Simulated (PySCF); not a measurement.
Gas-phase reaction: 3 BF3 + 2 N = 3 BF + 2 NF3

Computed with PySCF and rigid-rotor harmonic-oscillator thermochemistry at 1 bar. The comparison is the NASA 1993 polynomial table, which mixes measured and estimated data. After a fit of one offset per element over all species, the range-separated, M06-2X, PBE0/def2-QZVP and CCSD(T)/def2-TZVPP enthalpies, where run, lie to one side of the table for NF3 (-20 kJ/mol): a fault of the table's entry, another state or a shared error of the levels is possible; this was not checked at source. † marks an energy on the PBE0/def2-TZVP geometry and frequencies. Open shells (unrestricted): N (multiplicity 4); the rest are closed-shell singlets. The table's entry may be an old estimate for BF (not checked at source).

ωB97M-V/def2-TZVP† gives ΔH°(298 K) = 1800.2 kJ.

Problem. What does HF/def2-TZVP† give, and where does the table lie?

Solution. HF/def2-TZVP†: 2487.6 kJ. Table: 1850.5 kJ.
